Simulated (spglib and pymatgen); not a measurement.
Simulated powder pattern, Cu Kα, λ = 1.54184 Å (kinematic, ideal powder, no thermal factors, no anomalous dispersion; the 14 strongest lines at most, above 1 %, up to 2θ = 90°):

| 2θ (°) | I/Imax (%) |
|---|---|
| 14.66 | 19 |
| 28.93 | 74 |
| 29.58 | 24 |
| 31.62 | 77 |
| 32.04 | 100 |
| 33.78 | 76 |
| 40.56 | 29 |
| 40.60 | 16 |
| 46.07 | 25 |
| 50.87 | 79 |
| 55.44 | 36 |
| 58.82 | 24 |
| 61.14 | 38 |
| 87.87 | 18 |

Q: To which candidate does the pattern belong?
(A) CaSiO3, P-1 (No. 2), a = 7.0844 Å, b = 7.3253 Å, c = 7.9332 Å, α = 103.40°, β = 95.28°, γ = 90.05°
(B) BaSiO3, P2₁2₁2₁ (No. 19), a = 4.6380 Å, b = 5.6917 Å, c = 12.7079 Å, α = β = γ = 90.00°
(C) Ca3SiO5, R3m, hexagonal axes (No. 160), a = b = 7.1798 Å, c = 25.4651 Å, α = β = 90.00°, γ = 120.00°
(D) Li2Si2O5, Ccc2 (No. 37), a = 5.7908 Å, b = 14.6136 Å, c = 4.7695 Å, α = β = γ = 90.00°

A: C, Ca3SiO5, R3m, hexagonal axes (No. 160), a = b = 7.1798 Å, c = 25.4651 Å, α = β = 90.00°, γ = 120.00°

Other candidates: Li2Si2O5, DFT-relaxed, Materials Project mp-4117; CaSiO3, DFT-relaxed, Materials Project mp-4429; BaSiO3, DFT-relaxed, Materials Project mp-7339.

Coordinates from mp-558273 of the Materials Project (computed, not measured). (spglib and pymatgen; tolerance 0.01 Å.)
